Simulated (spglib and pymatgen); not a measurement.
```xyz
5
Lattice="4.7528 0.0000 0.0000 -2.3764 4.1161 0.0000 0.0000 0.0000 7.8931" Properties=species:S:1:pos:R:3 pbc="T T T"
Sr     0.0000     0.0000     0.0000
Cd     0.0000     2.7440     4.9877
Cd     2.3764     1.3720     2.9055
Sb     0.0000     2.7440     1.9891
Sb     2.3764     1.3720     5.9040
```

### Question
Reduce this cell to its standard setting and name the space group.

### Answer
Trigonal, point group -3m, Pearson symbol hP5; the primitive cell holds 5 atoms. Sites, in one of the equivalent choices of origin:

Space group P-3m1 (No. 164); a = b = 4.7528 Å, c = 7.8931 Å, α = β = 90.00°, γ = 120.00°

```tsv
atom	site	symmetry	x	y	z
Sr	1a	-3m.	0.0000	0.0000	0.0000
Cd	2d	3m.	0.6667	0.3333	0.3681
Sb	2d	3m.	0.3333	0.6667	0.2520
```

Structure: Materials Project mp-7432, relaxed with DFT. Worked out with spglib and pymatgen to 0.01 Å.
